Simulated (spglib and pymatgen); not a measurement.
Nb4FeS8: one structure

```cif
data_Fe2Nb8S16
_chemical_formula_sum 'Nb8 Fe2 S16'
_space_group_name_H-M_alt 'P63/mmc'
_space_group_IT_number 194
_space_group_name_Hall '-P 6c 2c'
_cell_length_a 6.72990
_cell_length_b 6.72990
_cell_length_c 12.11525
_cell_angle_alpha 90.000
_cell_angle_beta 90.000
_cell_angle_gamma 120.000
loop_
_atom_site_label
_atom_site_type_symbol
_atom_site_symmetry_multiplicity
_atom_site_Wyckoff_symbol
_atom_site_fract_x
_atom_site_fract_y
_atom_site_fract_z
_atom_site_occupancy
Nb1 Nb 2 b 0.00000 0.00000 0.25000 1
Nb2 Nb 6 h 0.50699 0.01399 0.25000 1
Fe1 Fe 2 a 0.00000 0.00000 0.00000 1
S1 S 4 f 0.66667 0.33333 0.11772 1
S2 S 12 k 0.16788 0.33576 0.12147 1
```

### Question
Compute the powder pattern for Cu Kα radiation (λ = 1.54184 Å).

### Answer
Simulated powder pattern, Cu Kα, λ = 1.54184 Å (kinematic, ideal powder, no thermal factors, no anomalous dispersion; the 30 strongest lines at most, above 1 %, up to 2θ = 90°):

```csv
2θ (°),I/Imax (%),hkl
14.62,77,(0002)
15.20,7.6,(1 0 -1 0)
21.15,7.1,(1 0 -1 2)
26.49,2.2,(1 1 -2 0)
29.49,4.4,(0004)
30.39,3.1,(1 1 -2 2)
30.68,37,(2 0 -2 0)
31.58,19,(2 0 -2 1)
33.34,2.4,(1 0 -1 4)
34.14,65,(2 0 -2 2)
38.08,13,(2 0 -2 3)
43.07,100,(2 0 -2 4)
44.89,6.2,(0006)
48.88,3.7,(2 0 -2 5)
54.54,36,(2 2 -4 0)
55.35,13,(2 0 -2 6)
56.79,12,(2 2 -4 2)
61.20,8.3,(0008)
62.40,3.2,(2 0 -2 7)
63.22,3.3,(2 2 -4 4)
63.89,4.4,(4 0 -4 0)
65.94,8.9,(4 0 -4 2)
68.45,2.1,(4 0 -4 3)
70.02,7.1,(2 0 -2 8)
71.91,20,(4 0 -4 4)
73.23,8.2,(2 2 -4 6)
81.45,4.2,(4 0 -4 6)
86.46,19,(2 2 -4 8)
87.12,5.4,(2 0 -2 10)
88.84,3.5,(4 2 -6 0)
```

Structure: Materials Project mp-1193686, relaxed with DFT. (spglib and pymatgen; tolerance 0.01 Å.)
